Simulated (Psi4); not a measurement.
Br$_{3}$Si, charge +1, singlet, geometry from GFN2-xTB (a state made from the parent by changing its charge). Base run: HF/STO-3G (Psi4 1.11).

Input for Psi4:
```
memory 2 GB

molecule {
1 1
  Br    2.01702864   -0.73388577    0.00999544
  Si    0.00017420    0.00030098   -0.01683705
  Br   -1.64382265   -1.37963243   -0.03942368
  Br   -0.37327567    2.11339781    0.03616306
}

set basis sto-3g
set stability_analysis check
set scf_type pk

energy('scf')
print_variables()
```

The bond that is stretched is that between atoms 1 and 2. A test that says stable can miss a lower solution.

Variants of this job, named by their change:

| change | ΔE vs base (kcal/mol) | <S^2> | outcome |
|---|---|---|---|
| base | 0.000 | 0.000 | converged |
| stability_analysis = follow; reference = uhf | 0.000 | 0.000 | converged |
| bond × 1.25 | 42.49 | 0.000 | converged |
| stability_analysis = follow; reference = uhf; bond × 1.25 | 41.17 | 0.258 | converged |
| bond × 1.5 | 97.7 | 0.000 | converged |
| stability_analysis = follow; reference = uhf; bond × 1.5 | - | - | not converged |
| bond × 1.8 | 137.1 | 0.000 | converged |
| stability_analysis = follow; reference = uhf; bond × 1.8 | - | - | not converged |
| bond × 2.2 | 154.7 | 0.000 | converged |
| stability_analysis = follow; reference = uhf; bond × 2.2 | - | - | not converged |
| bond × 3.0 | 160.0 | 0.000 | converged |
| stability_analysis = follow; reference = uhf; bond × 3.0 | - | - | not converged |

Psi4 reported an instability in these rows: stability_analysis = follow; reference = uhf; bond × 1.25; stability_analysis = follow; reference = uhf; bond × 1.5; stability_analysis = follow; reference = uhf; bond × 1.8; stability_analysis = follow; reference = uhf; bond × 2.2; stability_analysis = follow; reference = uhf; bond × 3.0 (restricted rows aren't judged here).

Where a bond breaks into two radicals, a solution with restricted orbitals usually stops being the lowest and lies too high; an unrestricted one lies lower at the price of spin contamination, which <S^2> shows.
